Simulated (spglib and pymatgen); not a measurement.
EuVO$_{4}$: a form to analyse

Space group I4₁/a, origin choice 1 (No. 88); a = 5.1098 Å, b = 5.1098 Å, c = 11.3863 Å, α = 90.00°, β = 90.00°, γ = 90.00°

| atom | site | symmetry | x | y | z |
|---|---|---|---|---|---|
| Eu | 4a | -4.. | 0.0000 | 0.0000 | 0.0000 |
| V | 4b | -4.. | 0.0000 | 0.0000 | 0.5000 |
| O | 16f | 1 | 0.2510 | 0.3598 | 0.0811 |

Problem. With the formal charges Eu +3, V +5, O -2, give the electrostatic site potentials and the Ewald energy per formula unit.

Solution. Ewald energy -285.00 eV per EuVO4 (-27498 kJ/mol). Potentials: Eu (4a) -31.64 V, V (4b) -54.44 V, O (16f) 25.36 V (zero of potential: the cell average). This is the point-charge term alone, without repulsion, polarisation or covalency.

Coordinates from mp-1095395 of the Materials Project (computed, not measured). (spglib and pymatgen; tolerance 0.01 Å.)
